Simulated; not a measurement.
H4Si2, SMILES `[SiH][SiH3]` (lower singlet) (charge 0, multiplicity 1). This singlet lies 0.59 eV below the relaxed triplet at the level composite: frozen-core CCSD(T) with HF/cc-pVQZ and the correlation energy extrapolated as X^-3 from cc-pVTZ and cc-pVQZ, plus CCSDT(Q) minus CCSD(T) in cc-pVDZ // PBE0-D3(BJ)/def2-TZVP.

Cartesian coordinates (Å):
```xyz
6

Si     1.6692     0.8381     0.2371
Si    -0.5744     0.0952    -0.0508
H      2.1118    -0.6059     0.0116
H     -0.8564    -0.7492     1.1521
H     -1.5947     1.1787    -0.0887
H     -0.7555    -0.7570    -1.2614
```
Charge 0, spin multiplicity 1.

The restricted HF start is unstable towards unrestricted orbitals.

**Question.** Give the natural occupations of the active orbitals, the CASSCF energy and the corrected energy for frozen-core fic-MRCISD+Q@CASSCF(12e,12o)/cc-pVTZ // PBE0-D3(BJ)/def2-TZVP.

**Answer.** 
- natural occupations = 1.99, 1.98, 1.98, 1.98, 1.97, 1.90, 0.09, 0.03, 0.03, 0.02, 0.02, 0.02
- CASSCF energy = -580.2328 Ha
- corrected energy = -580.4281 Ha
- weight of the reference = 0.914
